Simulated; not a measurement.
A thermal frame of Li2O (antifluorite type), a model cell with F and charge-balancing vacancies on random sites, cell Li62O30F2, begun in the crystal structure [in the run: it stayed crystalline; mean temperature 1367 K (target 1300 K); density 1.78 g/cm³, volume +12 % from the start crystal's], from MD with r2SCAN at 1300 K. Calculation: r2SCAN (plane waves, PAW).

```
Property                                          Result
-----------------  -------------------------------------
plane-wave cutoff                                 500 eV
k-points                                          Γ only
Fermi-Dirac width                               0.112 eV
spin               not polarised; no spin-orbit coupling
```

A check of the k-sampling: on the last frame of the same run a denser mesh moved the r2SCAN forces by 0.002 eV/Å rms, the static pressure by -0.01 GPa and the free energy by -1 meV/atom.

```xyz
94
Lattice="9.6005 0.0000 0.0000 0.0000 9.6005 0.0000 0.0000 0.0000 9.6005" Properties=species:S:1:pos:R:3 pbc="T T T"
Li     1.2867     3.5358     4.4699
Li     1.4412     1.2128     4.2522
Li     1.0547     1.1096     1.6811
Li     1.4182     3.2288     1.8540
Li     3.8419     2.9385     1.6569
Li     5.3486     0.3863     1.8626
Li     3.7269     0.7760     4.4777
Li     3.3659     3.0850     4.0270
O      0.4525    -0.2904     0.4781
O      0.1678     2.0748     3.1359
F      2.1659    -0.1994     3.2699
O      2.6032     1.8101     0.6403
Li     1.5259     3.0577     9.0806
Li     1.3628     0.8222     9.0999
Li     1.4431     1.0819     6.6837
Li     1.3720     3.0713     6.5976
Li     3.6531     3.2666     6.3626
Li     4.0446     0.5150     6.6812
Li     3.3513     0.3171    10.2636
Li     3.8177     2.5384     8.8744
O      0.4232    -0.1281     5.2422
O      0.2290     1.9714     7.8207
O      2.6565    -0.4957     7.6856
O      2.6193     2.0481     5.5065
Li     1.3139     8.2273     4.4560
Li     1.0713     6.1363     4.1373
Li     1.3553     5.6506     1.4703
Li     1.2711     8.2683     1.6955
Li     4.3278     7.1882     0.8568
Li     4.1739     4.7690     2.3787
Li     3.5690     5.3733     4.6701
Li     3.5889     7.8694     3.7963
O      0.3419     4.1349     0.4535
O      0.2899     7.2486     2.7386
O      2.5168     4.2260     2.9407
F      2.1653     6.9723     0.5576
Li     1.2883     8.2798     8.8537
Li     1.2187     5.3973     8.6377
Li     1.4695     5.4675     6.5667
Li     1.1765     8.2136     6.8215
Li     3.4679     8.0710     6.2359
Li     3.7716     5.8484     7.0122
Li     3.5191     5.0311     9.1392
Li     3.9643     8.7828     8.5719
O      0.2382     4.5595     5.5588
O      0.3935     6.9407     7.5762
O      2.5080     4.3219     7.8036
O      2.7937     6.6568     5.2531
Li     6.0032     3.4769     3.8417
Li     6.5860     1.0706     3.8385
Li     6.3378     0.9541    -1.2693
Li     6.6237     2.7447     1.8624
Li     8.4995     3.5984     1.7310
Li     8.1576     0.6881     1.4663
Li     8.9839     0.7623     4.1186
Li     8.6885     3.3518     3.9749
O      4.9179    -0.5830     0.6058
O      5.2195     2.2013     2.9367
O      7.2397    -0.1293     2.6845
O      7.5501     1.9102     0.4150
Li     6.0103     3.1258     8.8546
Li     6.0440     0.5934     5.9647
Li     6.0030     3.2979     6.3676
Li     8.1791     3.6365     6.2945
Li     8.6363     1.2363     6.1776
Li     8.6591     0.8546     8.9548
Li     8.8133     2.9604     9.0055
O      4.8992    -0.4459     5.2035
O      4.9621     1.9489     7.6466
O      7.2046    -0.5182     7.5850
O      7.8322     2.2651     5.1841
Li     6.1222     8.2733     3.7925
Li     5.7278     6.1299     4.0320
Li     6.0147     5.5416     1.8892
Li     6.4125     8.0685     1.7584
Li     8.7179     8.1029     3.3440
Li     8.4663     6.1134     1.9023
Li     8.1951     5.7131     4.7022
O      4.8188     4.5987     0.6832
O      5.2184     6.9614     2.7304
O      7.3839     4.5468     2.8745
O      7.0511     6.6768     0.2567
Li     6.3605     7.9474     9.0338
Li     5.7347     5.8930     8.7244
Li     6.0132     5.5347     6.3817
Li     5.8772     8.1060     6.7582
Li     8.1913     8.1045     6.4877
Li     8.3651     6.0487     6.9587
Li     8.4273     5.5409     8.9943
Li     8.6063     7.9554     9.1285
O      5.1155     4.5654     5.1494
O      4.9592     6.9761     7.5868
O      6.9752     4.3786     7.4739
O      7.2433     6.7907     5.5562
```

Question: Give the forces on all atoms (eV/Å), the static pressure (no kinetic part), the Kohn-Sham gap at the supercell's Γ point.

Answer: 
```
atom              Fx Fy Fz
----  --------------------
Li1    -0.233 0.023 -1.033
Li2    -0.400 -0.496 0.059
Li3    -0.073 -0.325 0.522
Li4     -0.322 0.021 0.294
Li5    0.108 -0.723 -0.132
Li6      1.117 1.711 1.180
Li7     0.206 0.209 -0.603
Li8    1.211 -0.498 -0.043
O9     -1.430 0.315 -0.280
O10     1.212 0.841 -1.253
F11    1.405 -0.357 -0.519
O12    -0.940 1.908 -0.242
Li13   -0.200 0.170 -0.371
Li14    0.572 0.667 -1.091
Li15   0.141 -1.575 -0.194
Li16    -0.828 0.962 0.810
Li17    0.661 -0.080 0.933
Li18    -0.977 1.204 0.717
Li19    0.443 -0.586 0.348
Li20  -0.607 -0.219 -0.078
O21    -0.785 -0.064 1.673
O22     0.802 -0.290 0.063
O23    -2.158 0.942 -1.108
O24    -0.287 0.530 -1.064
Li25    0.086 0.187 -0.689
Li26    0.390 -1.038 0.004
Li27   -0.077 -0.280 0.869
Li28   -0.121 -0.182 0.175
Li29     0.153 0.234 0.783
Li30    -0.517 0.952 0.061
Li31   0.455 -1.224 -1.072
Li32    0.755 -0.360 0.013
O33     -0.306 1.712 0.082
O34     1.433 -3.240 0.296
O35      0.213 0.444 0.428
F36    0.735 -0.331 -0.407
Li37    0.777 -1.094 0.060
Li38    -0.421 0.237 0.370
Li39   -0.340 0.715 -0.730
Li40    0.425 1.026 -1.369
Li41    0.636 -0.601 0.283
Li42  -0.572 -0.106 -0.906
Li43    0.095 -0.111 0.415
Li44    2.084 -1.320 0.710
O45    -0.483 0.173 -0.830
O46    -1.720 -1.375 1.997
O47     0.475 0.193 -0.395
O48     -2.188 2.187 0.358
Li49     0.713 0.850 1.026
Li50   -0.059 0.991 -0.226
Li51    0.112 -0.392 0.878
Li52  -0.651 -0.066 -0.476
Li53   1.014 -0.344 -0.535
Li54    0.694 -0.314 0.576
Li55   -0.927 0.763 -0.644
Li56   -0.391 -0.264 0.316
O57   -0.744 -1.421 -1.537
O58   -1.299 -0.815 -0.180
O59    -0.365 -1.708 1.461
O60    -0.600 1.419 -0.901
Li61    0.885 0.889 -0.091
Li62     1.393 0.824 0.960
Li63    0.060 -0.416 0.040
Li64     0.974 0.026 0.328
Li65    1.247 -1.121 1.845
Li66   0.269 -0.399 -0.792
Li67   -0.347 0.387 -0.160
O68   -0.833 -0.013 -0.125
O69     0.518 0.133 -0.996
O70      0.174 0.966 0.788
O71   -2.846 -0.552 -0.921
Li72    -0.126 0.322 1.209
Li73    1.348 -1.484 2.506
Li74   1.348 -0.072 -1.487
Li75  -0.086 -0.389 -1.205
Li76    -2.048 1.988 0.925
Li77   -0.416 -0.115 0.085
Li78   0.531 -1.230 -1.014
O79   -0.461 -0.589 -0.426
O80    -1.434 0.767 -0.720
O81     0.446 0.057 -0.177
O82     2.417 -0.438 1.139
Li83   -1.260 1.626 -1.156
Li84    1.220 -1.344 0.651
Li85     0.576 0.875 0.021
Li86   0.894 -0.334 -1.441
Li87    0.556 0.432 -0.725
Li88  -0.010 -0.629 -0.943
Li89   -0.911 -0.728 0.651
Li90     0.064 0.221 0.036
O91   -1.470 -0.890 -0.168
O92    -1.358 -0.276 1.351
O93      0.888 0.645 1.249
O94    -0.303 1.073 -0.092
```
- static pressure (no kinetic part) = -1.09 GPa
- Kohn-Sham gap at the supercell's Γ point = 4.01 eV
